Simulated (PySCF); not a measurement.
Gas-phase reaction: AlCl₂ + F ⇌ AlCl₂F

Computed with PySCF and rigid-rotor harmonic-oscillator thermochemistry at 1 bar. Table values come from the NASA 1993 polynomials. After a fit of one offset per element over all species, the range-separated, M06-2X, PBE0/def2-QZVP and CCSD(T)/def2-TZVPP enthalpies, where run, lie to one side of the table for AlCl₂ (+44 kJ/mol): a fault of the table's entry, another state or a shared error of the levels is possible; this was not checked at source. † marks an energy on the PBE0/def2-TZVP geometry and frequencies; other levels use their own. MP2 and CCSD(T) freeze the core. Open shells (unrestricted): AlCl₂ (multiplicity 2), F (multiplicity 2, electronic degeneracy 6); the rest are closed-shell singlets. Spin-orbit splitting is ignored; it lowers the true energy and changes the entropy of F. For this reaction the table lies outside the span of B3LYP, CCSD(T), M06-2X, MP2, PBE0, r2SCAN, ωB97M-V, ωB97X-V in their largest bases here; which side is off was not settled. MP2 isn't extrapolated to the basis-set limit; its ΔH°(298 K) is -640.7 kJ in def2-SVP and -665.0 kJ in def2-TZVPP. CCSD(T) isn't extrapolated to the basis-set limit; its ΔH°(298 K) is -611.7 kJ in def2-SVP and -634.7 kJ in def2-TZVPP. The harmonic model lacks anharmonicity and excited electronic states, which grow with temperature; levels with a mode under 35 cm⁻¹ are left out. The table's entry may be an old estimate for AlCl₂, AlCl₂F (not checked at source).

ΔH° and ΔS° at 298 K: table -590 kJ, -137 J/K; CCSD(T)/def2-TZVPP† -635 kJ, -139 J/K; MP2/def2-SVP† -641 kJ, -139 J/K; PBE/def2-SVP -634 kJ, -139 J/K; PBE0/def2-QZVP† -619 kJ, -139 J/K; PBE0/def2-TZVP -615 kJ, -139 J/K.

Q: With the heat capacities included, give log10 K at 600, 1000, 1200, 1400, 1600 K for each.

A: 
```json
[
 {"T (K)": "600", "table": "44.2", "CCSD(T)/def2-TZVPP†": "47.9", "MP2/def2-SVP†": "48.5", "PBE/def2-SVP": "47.9", "PBE0/def2-QZVP†": "46.6", "PBE0/def2-TZVP": "46.3"},
 {"T (K)": "1000", "table": "23.6", "CCSD(T)/def2-TZVPP†": "25.8", "MP2/def2-SVP†": "26.2", "PBE/def2-SVP": "25.8", "PBE0/def2-QZVP†": "25.0", "PBE0/def2-TZVP": "24.8"},
 {"T (K)": "1200", "table": "18.5", "CCSD(T)/def2-TZVPP†": "20.3", "MP2/def2-SVP†": "20.6", "PBE/def2-SVP": "20.3", "PBE0/def2-QZVP†": "19.6", "PBE0/def2-TZVP": "19.5"},
 {"T (K)": "1400", "table": "14.8", "CCSD(T)/def2-TZVPP†": "16.4", "MP2/def2-SVP†": "16.6", "PBE/def2-SVP": "16.4", "PBE0/def2-QZVP†": "15.8", "PBE0/def2-TZVP": "15.7"},
 {"T (K)": "1600", "table": "12.1", "CCSD(T)/def2-TZVPP†": "13.4", "MP2/def2-SVP†": "13.6", "PBE/def2-SVP": "13.4", "PBE0/def2-QZVP†": "12.9", "PBE0/def2-TZVP": "12.8"}
]
```
Ten kJ in ΔG° is worth 0.87 decades in K at 600 K and 0.33 at 1600 K. Holding ΔH° and ΔS° at their 298 K values would give 12.1 (table), 13.4 (CCSD(T)/def2-TZVPP†), 13.6 (MP2/def2-SVP†) at 1600 K.
